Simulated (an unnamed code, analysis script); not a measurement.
Records of electronic-structure calculations.

## Magnetovolume effects in MnSe

The structure is cubic, space group F-43m (No. 216). The conventional cell has a = 5.820 Å, b = 5.820 Å, c = 5.820 Å, α = 90.00°, β = 90.00°, γ = 90.00°. Nearest to Mn lie 4 Se at 2.52 Å. Se has 4 Mn at 2.52 Å nearest. Farther neighbours and most contacts between anions are not listed.

```xyz
2
Lattice="0.0000 2.9100 2.9100 2.9100 0.0000 2.9100 2.9100 2.9100 0.0000" Properties=species:S:1:pos:R:3 pbc="T T T"
Mn    0.0000    0.0000    0.0000
Se    1.4550    1.4550    1.4550
```

- method: PBEsol with U = 2 eV on Mn d, PAW set soft_2 (files made for PBE); collinear runs of a cell scaled along its periodic directions, from three starts (and 3 further levels or steps)
- program: the unnamed code and analysis script 1
- settings of one run: cutoff 420 eV, 5×5×5 k-mesh, Fermi-Dirac occupations, smearing width 0.05 eV, starting moments 4.5 0 μB
- cost: 25 runs, 85 s in all on 1 thread of Arm Neoverse V2, shared host (the runs of this entry)
- notes: The database entry behind the starting cell is an old determination (1938). The program’s warnings: stress SCF threshold loose. Both magnetic starts, which share one pattern of signs, end on one state at every size; other orders were not tried. The cell’s shape and the atoms were not relaxed.
- lowest run: factor 1.05, initial moments
- largest moment, initial start: 3.91 μB at 0.8 to 4.48 μB at 1.16
- gain by magnetism: 861.9 to 1953.3 meV/atom

From a factor of 0.8 to 1.16 the largest moment goes from 3.9 to 4.48 μB. The moment grows with the cell, as narrower bands favour.

[Logs and program files are shortened in this print: banners, set-up blocks, solver, clock and traceback lines can be left out without a mark of their own.]

[Logs are printed without paths, hosts, clocks, repeated set-up lines and the standing remarks that a program may print on its own settings, such as how far it seeks lower states.]

[Hosts, paths, dates, database ids (printed as entryN), source tags and the programs' standing remarks are cut or masked in the printed files.]
